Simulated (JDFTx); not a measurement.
BeRh(100) slab cut from bulk BeRh (space group Pm-3m, indices of the conventional cell, lattice of the Materials Project entry mp-11276, not re-optimised): 7 atoms in 7 planes, a 1x1 cell of 7.66 Å² (|a| = 2.768, |b| = 2.768 Å), 8.3 Å between the outermost planes, Be outermost, slab composition Be4Rh3, cell height 24.3 Å, 8×8×1 k mesh, Fermi smearing 0.01 Ha, no spin polarisation. Whether this polymorph is the ambient one wasn't checked.

Computed with a modified build of JDFTx: PBE, GBRV ultrasoft potentials, plane waves to 20/100 Ha. Vacuum. The outer atoms relax from bulk positions, keeping the cell's symmetry; the lattice is not PBE's own optimum in this code, and that strain can shift the moves by a few hundredths of an ångström. Input:

```
lattice \
  5.2305540431 0.0000000000 0.0000000000 \
  0.0000000000 5.2305540431 0.0000000000 \
  0.0000000000 0.0000000000 45.9203448284
coords-type Lattice
ion Be 0.0000000000 0.0000000000 -0.1708574070 1
ion Be 0.0000000000 0.0000000000 -0.0569524690 0
ion Be 0.0000000000 0.0000000000 0.0569524690 0
ion Be 0.0000000000 0.0000000000 0.1708574070 1
ion Rh 0.5000000000 0.5000000000 -0.1139049380 0
ion Rh 0.5000000000 0.5000000000 0.0000000000 0
ion Rh 0.5000000000 0.5000000000 0.1139049380 0
ion-species pseudo/be_pbe_v1.4.upf
ion-species pseudo/rh_pbe_v1.4.upf
elec-cutoff 20 100
elec-ex-corr gga-PBE
coulomb-interaction Slab 001
coulomb-truncation-embed 0 0 0
kpoint-folding 8 8 1
elec-smearing Fermi 0.01
lcao-params 10
elec-n-bands 43
electronic-scf nIterations 100 energyDiffThreshold 1e-07
ionic-minimize nIterations 10 energyDiffThreshold 1e-5 knormThreshold 4e-4
dump-name vac.$VAR
dump End State Ecomponents EigStats BandEigs Forces ElecDensity IonicPositions Fillings Kpoints Dtot
```

Task: How far do the free atoms of the upper face move along the normal, and how much energy is released?

Result: Be (atom 4) -0.27 Å (positive: outward). The free energy falls by 0.417 eV per cell, 436 mJ/m².
